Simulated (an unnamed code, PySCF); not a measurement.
Gas-phase reaction 2 R1 → P1 + P2, each structure at its B3LYP-D3(BJ)/def2-TZVP stationary point, reached from a drawn start (curvature not checked).
P1: I3Te (SMILES I[Te](I)I), charge 0, multiplicity 2.
R1: I2Te (SMILES I[Te]I), charge 0, multiplicity 1.
P2, ITe (SMILES [Te]I) (charge 0, multiplicity 2):
```json
[
 {"atom": "Te", "x (Å)": "-0.0091", "y (Å)": "-0.0183", "z (Å)": "-1.3394"},
 {"atom": "I", "x (Å)": "0.0091", "y (Å)": "0.0183", "z (Å)": "1.3394"}
]
```

P less R. No zero-point or thermal terms; singlets are restricted closed shells; open shells are unrestricted; no spin–orbit coupling.

Correlated levels freeze the cores. In cc and def2 sets filled d and f shells under p-block atoms count as core.

Codes used: the unnamed code with Gaussian orbitals; PySCF for the D3/D4 terms. All values are computed, each at the level named. Elements past Kr take the def2 small-core potentials, without spin–orbit coupling.

| level | reaction energy (eV) |
|---|---|
| PBE-D3(BJ)/def2-TZVPP | 0.789 |
| BHLYP/def2-TZVPP | 1.115 |
| BHLYP-D3(BJ)/def2-TZVPP | 1.135 |
| BHLYP-D4/def2-TZVPP | 1.131 |
| CAM-B3LYP-D4/def2-TZVPP | 1.136 |
| wB97X-V/def2-TZVPP | 1.369 |
| B2PLYP-D4/def2-TZVPP | 1.048 |
| CCSD/def2-TZVPP | … |
| CCSD(T)/def2-TZVPP | … |

Task: Fill in the missing entries.

Result: 
- CCSD/def2-TZVPP, reaction energy (eV): 1.270
- CCSD(T)/def2-TZVPP, reaction energy (eV): 1.217
